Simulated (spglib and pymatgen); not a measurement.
# K₂TiF₆: a form to analyse

Space group P-3m1 (No. 164); a = 5.6851 Å, b = 5.6851 Å, c = 4.5902 Å, α = 90.00°, β = 90.00°, γ = 120.00°

```csv
atom,site,symmetry,x,y,z
K,2d,3m.,0.6667,0.3333,0.3022
Ti,1a,-3m.,0.0000,0.0000,0.0000
F,6i,.m.,0.1584,0.3168,0.2277
```

Q: Compute the powder pattern for Ag Kα radiation (λ = 0.560885 Å).

A: Simulated powder pattern, Ag Kα, λ = 0.560885 Å (kinematic, ideal powder, no thermal factors, no anomalous dispersion; the 30 strongest lines at most, above 1 %, up to 2θ = 30°):

```tsv
2θ (°)	d (Å)	I/Imax (%)	hkl
6.53	4.923	17	(1 0 -1 0)
7.01	4.590	5.9	(0001)
9.58	3.357	61	(1 0 -1 1)+(0 1 -1 1)
11.32	2.843	29	(1 1 -2 0)
13.08	2.462	6.5	(2 0 -2 0)
13.33	2.417	1.2	(1 1 -2 1)
14.04	2.295	11	(0002)
14.85	2.169	100	(0 2 -2 1)+(2 0 -2 1)
15.50	2.080	16	(0 1 -1 2)+(1 0 -1 2)
18.72	1.725	15	(2 1 -3 1)+(1 2 -3 1)
19.23	1.679	26	(2 0 -2 2)+(0 2 -2 2)
19.68	1.641	5.6	(3 0 -3 0)
22.37	1.445	15	(1 2 -3 2)+(2 1 -3 2)
22.76	1.421	22	(2 2 -4 0)
24.03	1.347	11	(1 1 -2 3)
24.75	1.309	7.4	(1 3 -4 1)+(3 1 -4 1)
24.93	1.299	9.2	(2 0 -2 3)+(0 2 -2 3)
26.84	1.208	5.4	(2 2 -4 2)
27.29	1.189	11	(4 0 -4 1)+(0 4 -4 1)
27.65	1.174	5.1	(3 1 -4 2)+(1 3 -4 2)
28.29	1.148	1.5	(0004)
29.03	1.119	6.0	(3 0 -3 3)+(0 3 -3 3)
29.07	1.118	3.4	(1 0 -1 4)+(0 1 -1 4)
29.63	1.097	4.7	(3 2 -5 1)+(2 3 -5 1)
29.97	1.085	5.0	(0 4 -4 2)+(4 0 -4 2)
```

Coordinates from mp-3970 of the Materials Project (computed, not measured). Worked out with spglib and pymatgen to 0.01 Å.
